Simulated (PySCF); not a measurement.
Computed IR spectrum (relative IR intensity) of a molecule C₄H₈Si. The structure is a stationary point at PBE-D3(BJ)/def2-SVP. Other conformers were not sampled. Level of theory: PBE-D3(BJ)/def2-SVP (PySCF). Frequencies are harmonic and unscaled.

| ν (cm⁻¹) | relative intensity |
|---|---|
| 509 | 4.9 |
| 579 | 14 |
| 655 | 13 |
| 701 | 9.3 |
| 824 | 100 |
| 896 | 26 |
| 942 | 22 |
| 978 | 8.5 |
| 1004 | 3.9 |
| 1008 | 2.2 |
| 1370 | 8.0 |
| 1618 | 3.9 |
| 2140 | 32 |
| 2147 | 42 |
| 3045 | 11 |
| 3062 | 3.5 |
| 3138 | 7.0 |

**Question.** Which molecule gave these data?
A) CC=C=C[SiH3]
B) C=C[SiH2]C=C
C) [SiH3][C@@H]1C=CC1
D) C1=CC[SiH2]C1

**Answer.** B, C=C[SiH2]C=C
